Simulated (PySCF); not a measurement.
Gas-phase reaction: Ag2 → 2 Ag

Method: PySCF energies (xtb for GFN2) plus ideal-gas RRHO corrections (1 bar). † marks an energy on the PBE0/def2-TZVP geometry and frequencies; other levels use their own. CCSD(T) freezes the core. Open shells (unrestricted): Ag (multiplicity 2); the rest are closed-shell singlets. GFN2 has no spin-polarisation term. Ag: scalar-relativistic def2 core potential, no spin-orbit coupling. CCSD(T) isn't extrapolated to the basis-set limit.

LDA/def2-TZVP† gives ΔH°(298 K) = 217 kJ.

**Question.** What do CCSD(T)/def2-SVP†, GFN2-xTB, PBE0/def2-TZVP give?

**Answer.** CCSD(T)/def2-SVP†: 158 kJ; GFN2-xTB: 487 kJ; PBE0/def2-TZVP: 149 kJ. For scale, ΔH°(298 K) is 217 kJ at this level, 162 kJ at ωB97M-V/def2-TZVP†, and runs from 38 to 487 kJ over the 18 levels computed.
